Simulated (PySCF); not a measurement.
disilanyl(trifluoro)silane (F3H5Si3), SMILES F[Si](F)(F)[SiH2][SiH3].

Geometry: PBE-D3(BJ)/def2-SVP. Other conformers were not sampled.

Computed with PBE-D3(BJ)/def2-SVP (PySCF).

Frequencies are harmonic and unscaled.

A small imaginary wavenumber (i) marks a very flat motion, where grid noise or a shallow saddle decides the sign.

| mode | ν (cm⁻¹) | IR (km/mol) | moving atoms (share of kinetic energy) |
|---|---|---|---|
| 1 | 13i | 0.0 | F 45 %, Si 36 %, H 19 % |
| 2 | 56 | 1.2 | Si 50 %, F 39 %, H 11 % |
| 3 | 74 | 0.2 | H 86 %, F 10 % |
| 4 | 131 | 0.7 | F 58 %, Si 23 %, H 19 % |
| 5 | 155 | 0.1 | F 62 %, Si 32 % |
| 6 | 278 | 36.4 | F 50 %, Si 45 % |
| 7 | 282 | 14.9 | F 80 %, Si 13 % |
| 8 | 291 | 17.2 | F 74 %, Si 22 % |
| 9 | 326 | 4.6 | H 87 %, Si 9 % |
| 10 | 415 | 8.1 | Si 73 %, H 18 %, F 9 % |
| 11 | 471 | 25.5 | Si 56 %, F 22 %, H 21 % |
| 12 | 492 | 49.1 | H 61 %, Si 29 %, F 10 % |
| 13 | 510 | 0.6 | H 78 %, Si 18 % |
| 14 | 657 | 3.1 | H 94 % |
| 15 | 670 | 152.2 | H 80 %, Si 14 % |
| 16 | 814 | 207.9 | H 40 %, F 35 %, Si 25 % |
| 17 | 827 | 147.1 | H 62 %, F 21 %, Si 17 % |
| 18 | 870 | 0.3 | H 88 % |
| 19 | 896 | 22.0 | H 97 % |
| 20 | 902 | 33.5 | H 96 % |
| 21 | 935 | 119.8 | F 50 %, Si 49 % |
| 22 | 938 | 135.5 | F 49 %, Si 48 % |
| 23 | 2156 | 50.6 | H 98 % |
| 24 | 2161 | 28.2 | H 99 % |
| 25 | 2170 | 14.1 | H 96 % |
| 26 | 2179 | 68.8 | H 96 % |
| 27 | 2183 | 91.9 | H 96 % |
